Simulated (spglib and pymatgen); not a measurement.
Space group Pbcn (No. 60); a = 6.2041 Å, b = 15.7770 Å, c = 6.5289 Å, α = β = γ = 90.00°

```tsv
atom	site	symmetry	x	y	z
Na	4c	.2.	0.0000	0.6811	0.2500
Lu	4c	.2.	0.0000	0.0722	0.7500
Cl	8d	1	0.2618	0.3178	0.0970
Cl	8d	1	0.2321	0.0503	0.0759
```

Q: Expand the sites to the full conventional cell.

A: 24 atoms, in fractional coordinates:

| atom | x | y | z |
|---|---|---|---|
| Na | 0.0000 | 0.3189 | 0.7500 |
| Na | 0.0000 | 0.6811 | 0.2500 |
| Na | 0.5000 | 0.1811 | 0.2500 |
| Na | 0.5000 | 0.8189 | 0.7500 |
| Lu | 0.0000 | 0.0722 | 0.7500 |
| Lu | 0.0000 | 0.9278 | 0.2500 |
| Lu | 0.5000 | 0.4278 | 0.2500 |
| Lu | 0.5000 | 0.5722 | 0.7500 |
| Cl | 0.2382 | 0.1822 | 0.5970 |
| Cl | 0.2382 | 0.8178 | 0.0970 |
| Cl | 0.2618 | 0.3178 | 0.0970 |
| Cl | 0.2618 | 0.6822 | 0.5970 |
| Cl | 0.7382 | 0.3178 | 0.4030 |
| Cl | 0.7382 | 0.6822 | 0.9030 |
| Cl | 0.7618 | 0.1822 | 0.9030 |
| Cl | 0.7618 | 0.8178 | 0.4030 |
| Cl | 0.2321 | 0.0503 | 0.0759 |
| Cl | 0.2321 | 0.9497 | 0.5759 |
| Cl | 0.2679 | 0.4497 | 0.5759 |
| Cl | 0.2679 | 0.5503 | 0.0759 |
| Cl | 0.7321 | 0.4497 | 0.9241 |
| Cl | 0.7321 | 0.5503 | 0.4241 |
| Cl | 0.7679 | 0.0503 | 0.4241 |
| Cl | 0.7679 | 0.9497 | 0.9241 |

The structure is the DFT-relaxed one (GGA, GGA+U or r2SCAN) of Materials Project entry mp-29001. Worked out with spglib and pymatgen to 0.01 Å.
